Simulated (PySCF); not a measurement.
Gas-phase reaction: GeHF3 + 2 GeH2 + 2 H2 → 3 GeH3F

Method: PySCF energies (xtb for GFN2) plus ideal-gas RRHO corrections (1 bar). † marks an energy on the PBE0/def2-TZVP geometry and frequencies; other levels use their own. MP2 freezes the core. All species are closed-shell singlets. Ge: all electrons, no relativistic terms. GeHF3, GeH2: computed as isolated molecules; such fragments, hydroxides, amides, oligomers or adducts are transient or little studied in the gas. MP2 isn't extrapolated to the basis-set limit; its ΔH°(298 K) is -338.6 kJ in def2-SVP and -338.7 kJ in def2-TZVPP. The harmonic model lacks anharmonicity and excited electronic states, which grow with temperature; levels with a mode under 35 cm⁻¹ are left out.

```json
[
 {"level": "GFN2-xTB", "ΔE electronic, kJ": "-276", "ΔH°(298 K), kJ": "-239", "ΔS°(298 K), J/K": "-246", "ΔG°(1000 K), kJ": "16"},
 {"level": "HF/def2-TZVP†", "ΔE electronic, kJ": "-339", "ΔH°(298 K), kJ": "-308", "ΔS°(298 K), J/K": "-240", "ΔG°(1000 K), kJ": "-56"},
 {"level": "MP2/def2-SVP†", "ΔE electronic, kJ": "-370", "ΔH°(298 K), kJ": "-339", "ΔS°(298 K), J/K": "-240", "ΔG°(1000 K), kJ": "-87"},
 {"level": "MP2/def2-TZVPP†", "ΔE electronic, kJ": "-370", "ΔH°(298 K), kJ": "-339", "ΔS°(298 K), J/K": "-240", "ΔG°(1000 K), kJ": "-87"},
 {"level": "PBE/def2-SVP", "ΔE electronic, kJ": "-344", "ΔH°(298 K), kJ": "-314", "ΔS°(298 K), J/K": "-242", "ΔG°(1000 K), kJ": "-61"},
 {"level": "PBE0/def2-QZVP†", "ΔE electronic, kJ": "-358", "ΔH°(298 K), kJ": "-327", "ΔS°(298 K), J/K": "-240", "ΔG°(1000 K), kJ": "-75"},
 {"level": "PBE0/def2-SVP†", "ΔE electronic, kJ": "-374", "ΔH°(298 K), kJ": "-342", "ΔS°(298 K), J/K": "-240", "ΔG°(1000 K), kJ": "-91"},
 {"level": "PBE0/def2-TZVP", "ΔE electronic, kJ": "-357", "ΔH°(298 K), kJ": "-325", "ΔS°(298 K), J/K": "-240", "ΔG°(1000 K), kJ": "-74"},
 {"level": "r2SCAN/def2-TZVP†", "ΔE electronic, kJ": "-362", "ΔH°(298 K), kJ": "-330", "ΔS°(298 K), J/K": "-240", "ΔG°(1000 K), kJ": "-78"},
 {"level": "LDA/def2-TZVP†", "ΔE electronic, kJ": "-404", "ΔH°(298 K), kJ": "-373", "ΔS°(298 K), J/K": "-240", "ΔG°(1000 K), kJ": "-121"},
 {"level": "ωB97X-V/def2-TZVP†", "ΔE electronic, kJ": "-362", "ΔH°(298 K), kJ": "-331", "ΔS°(298 K), J/K": "-240", "ΔG°(1000 K), kJ": "-79"}
]
```
ΔH° is lowest at LDA/def2-TZVP† and highest at GFN2-xTB. No reference value is set beside these.
